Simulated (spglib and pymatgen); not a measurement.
**ZrPt₃: a form to analyse**

An unreduced description of a crystal follows.

```
CELL_PARAMETERS angstrom
     -4.02497    -4.02497     0.00000
     -4.02497     0.00000     4.02497
      0.00000     4.02497     0.00000
ATOMIC_POSITIONS crystal
  Pt 0.96567 0.57957 0.82694
  Pt 0.46567 0.07957 0.82694
  Pt 0.96567 0.07957 0.82694
  Zr 0.46567 0.57957 0.82694
```

**Question.** Reduce this cell to its standard setting and name the space group.

**Answer.** Cubic, point group m-3m, Pearson symbol cP4, Cu3Au type structure; the primitive cell holds 4 atoms. Sites, in one of the equivalent choices of origin:

Space group Pm-3m (No. 221); a = 4.025 Å, b = 4.025 Å, c = 4.025 Å, α = 90.00°, β = 90.00°, γ = 90.00°

```json
[
 {"atom": "Zr", "site": "1a", "symmetry": "m-3m", "x": "0.0000", "y": "0.0000", "z": "0.0000"},
 {"atom": "Pt", "site": "3c", "symmetry": "4/mm.m", "x": "0.0000", "y": "0.5000", "z": "0.5000"}
]
```

The structure is the DFT-relaxed one (GGA, GGA+U or r2SCAN) of Materials Project entry mp-30858. By spglib and pymatgen, symprec 0.01 Å.
